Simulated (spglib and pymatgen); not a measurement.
## Sm$_{2}$C(NO)$_{2}$ in P-3m1

```cif
data_CN2O2Sm2
_chemical_formula_sum 'Sm2 C1 N2 O2'
_space_group_name_H-M_alt 'P-3m1'
_space_group_IT_number 164
_space_group_name_Hall '-P 3 2"'
_cell_length_a 3.85577
_cell_length_b 3.85577
_cell_length_c 8.30820
_cell_angle_alpha 90.000
_cell_angle_beta 90.000
_cell_angle_gamma 120.000
loop_
_atom_site_label
_atom_site_type_symbol
_atom_site_symmetry_multiplicity
_atom_site_Wyckoff_symbol
_atom_site_fract_x
_atom_site_fract_y
_atom_site_fract_z
_atom_site_occupancy
Sm1 Sm 2 d 0.33333 0.66667 0.17912 1
C1 C 1 b 0.00000 0.00000 0.50000 1
N1 N 2 c 0.00000 0.00000 0.35111 1
O1 O 2 d 0.66667 0.33333 0.10324 1
```

Question: Decompose the zone-centre vibrations into irreducible representations and say which are IR or Raman active.

Answer: Point group -3m, 7 atoms in the primitive cell, 21 modes. Γ = 3A1g + 3Eg + 4A2u + 4Eu. Acoustic: A2u + Eu. IR active: 3A2u + 3Eu. Raman active: 3A1g + 3Eg. Silent: none. (Labels as in phonopy's character tables, standard setting.)

Question: Can this crystal be polar, piezoelectric or chiral, and how many independent tensor components has it?

Answer: 
| Property | Value |
|---|---|
| Point group | -3m |
| Centre of inversion | yes |
| Chiral (Sohncke) group | no |
| Spontaneous polarisation | forbidden |
| Dielectric tensor | 2 independent; non-zero ε11, ε22, ε33 |
| Piezoelectric tensor | all zero |
| Elastic tensor | 6 independent; non-zero C11, C12, C13, C14, C22, C23, C24, C33, C44, C55, C56, C66 |

(Cartesian frame: a along x, b in the xy plane; Voigt indices.)

Coordinates from mp-9499 of the Materials Project (computed, not measured). Analysis: spglib and pymatgen, 0.01 Å.
